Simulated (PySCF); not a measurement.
Gas-phase reaction: 2 SnHF₃ + F₂ ⇌ 2 SnF₄ + 2 H

Computed with PySCF (xtb for GFN2) and rigid-rotor harmonic-oscillator thermochemistry at 1 bar. † marks an energy on the PBE0/def2-TZVP geometry and frequencies; other levels use their own. MP2 and CCSD(T) freeze the core. Open shells (unrestricted): H (multiplicity 2); the rest are closed-shell singlets. GFN2 has no spin-polarisation term. Sn: scalar-relativistic def2 core potential, no spin-orbit coupling. SnHF₃: computed as isolated molecules; such fragments, hydroxides, amides, oligomers or adducts are transient or little studied in the gas. MP2 isn't extrapolated to the basis-set limit. CCSD(T) isn't extrapolated to the basis-set limit.

```csv
level,"ΔH°(298 K), kJ"
BLYP/def2-TZVP†,-93
CCSD(T)/def2-SVP†,…
GFN2-xTB,…
M06-2X/def2-TZVP†,…
MP2/def2-SVP†,-186
MP2/def2-TZVPP†,-180
PBE/def2-SVP,-84
PBE/def2-TZVP†,-110
PBE0/def2-SVP†,-91
PBE0/def2-TZVP,…
LDA/def2-TZVP†,-71
```

Task: What belongs in the gaps?

Result: 
- CCSD(T)/def2-SVP†, ΔH°(298 K), kJ: -117
- GFN2-xTB, ΔH°(298 K), kJ: 167
- M06-2X/def2-TZVP†, ΔH°(298 K), kJ: -160
- PBE0/def2-TZVP, ΔH°(298 K), kJ: -127
